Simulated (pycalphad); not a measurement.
Computed with pycalphad from the COST 507 light-alloy database (1999), at 1 atm. The data set is of 1999 and partly superseded. Phase fractions are per mole of atoms.

Problem. Give the equilibrium state of Sn-0.2522Al (wt.%) at 340 K.

Solution. BCT_A5, fraction 0.990, with 0.01 Al wt.%; FCC_A1, fraction 0.010, with >99.99 Al wt.%.

FCC_A1 is fcc; BCT_A5 is bct (Sn).
